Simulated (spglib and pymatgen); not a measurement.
## Eu2Si5Pt3 in Ibam

Space group Ibam (No. 72); a = 10.1807 Å, b = 11.8075 Å, c = 6.0883 Å, α = 90.00°, β = 90.00°, γ = 90.00°

| atom | site | symmetry | x | y | z |
|---|---|---|---|---|---|
| Eu | 8j | ..m | 0.2666 | 0.3706 | 0.0000 |
| Si | 4a | 222 | 0.0000 | 0.0000 | 0.2500 |
| Si | 8g | .2. | 0.0000 | 0.2701 | 0.2500 |
| Si | 8j | ..m | 0.3509 | 0.1117 | 0.0000 |
| Pt | 4b | 222 | 0.0000 | 0.5000 | 0.2500 |
| Pt | 8j | ..m | 0.1123 | 0.1357 | 0.0000 |

Expand the sites to the full conventional cell.

40 atoms, in fractional coordinates:

| atom | x | y | z |
|---|---|---|---|
| Eu | 0.2334 | 0.1294 | 0.5000 |
| Eu | 0.2334 | 0.8706 | 0.0000 |
| Eu | 0.2666 | 0.3706 | 0.0000 |
| Eu | 0.2666 | 0.6294 | 0.5000 |
| Eu | 0.7334 | 0.3706 | 0.5000 |
| Eu | 0.7334 | 0.6294 | 0.0000 |
| Eu | 0.7666 | 0.1294 | 0.0000 |
| Eu | 0.7666 | 0.8706 | 0.5000 |
| Si | 0.0000 | 0.0000 | 0.2500 |
| Si | 0.0000 | 0.0000 | 0.7500 |
| Si | 0.5000 | 0.5000 | 0.2500 |
| Si | 0.5000 | 0.5000 | 0.7500 |
| Si | 0.0000 | 0.2701 | 0.2500 |
| Si | 0.0000 | 0.2701 | 0.7500 |
| Si | 0.0000 | 0.7299 | 0.2500 |
| Si | 0.0000 | 0.7299 | 0.7500 |
| Si | 0.5000 | 0.2299 | 0.2500 |
| Si | 0.5000 | 0.2299 | 0.7500 |
| Si | 0.5000 | 0.7701 | 0.2500 |
| Si | 0.5000 | 0.7701 | 0.7500 |
| Si | 0.1491 | 0.3883 | 0.5000 |
| Si | 0.1491 | 0.6117 | 0.0000 |
| Si | 0.3509 | 0.1117 | 0.0000 |
| Si | 0.3509 | 0.8883 | 0.5000 |
| Si | 0.6491 | 0.1117 | 0.5000 |
| Si | 0.6491 | 0.8883 | 0.0000 |
| Si | 0.8509 | 0.3883 | 0.0000 |
| Si | 0.8509 | 0.6117 | 0.5000 |
| Pt | 0.0000 | 0.5000 | 0.2500 |
| Pt | 0.0000 | 0.5000 | 0.7500 |
| Pt | 0.5000 | 0.0000 | 0.2500 |
| Pt | 0.5000 | 0.0000 | 0.7500 |
| Pt | 0.1123 | 0.1357 | 0.0000 |
| Pt | 0.1123 | 0.8643 | 0.5000 |
| Pt | 0.3877 | 0.3643 | 0.5000 |
| Pt | 0.3877 | 0.6357 | 0.0000 |
| Pt | 0.6123 | 0.3643 | 0.0000 |
| Pt | 0.6123 | 0.6357 | 0.5000 |
| Pt | 0.8877 | 0.1357 | 0.5000 |
| Pt | 0.8877 | 0.8643 | 0.0000 |

Coordinates from mp-1105156 of the Materials Project (computed, not measured). (spglib and pymatgen; tolerance 0.01 Å.)
